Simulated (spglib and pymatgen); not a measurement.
# CeSi2Ir in Cmcm

Space group Cmcm (No. 63); a = 4.214 Å, b = 16.779 Å, c = 4.200 Å, α = β = γ = 90.00°

```csv
atom,site,symmetry,x,y,z
Ce,4c,m2m,0.0000,0.1063,0.2500
Si,4c,m2m,0.0000,0.4631,0.2500
Si,4c,m2m,0.0000,0.2501,0.7500
Ir,4c,m2m,0.0000,0.3224,0.2500
```

Question: What layers does a cut along (100) meet, and what is the surface unit cell?

Answer: Surface mesh 4.200 Å × 16.779 Å, angle 90.0°, area 70.46 Å². The stacking repeats (up to a lateral shift) every 2.107 Å. Layers (atoms within 0.1 Å grouped), per mesh:

```tsv
layer	height (Å)	atoms	gap to next (Å)
1	0.00	Ce2 Ir2 Si4	2.11
```

Structure: Materials Project mp-1079402, relaxed with DFT. Worked out with spglib and pymatgen to 0.01 Å.
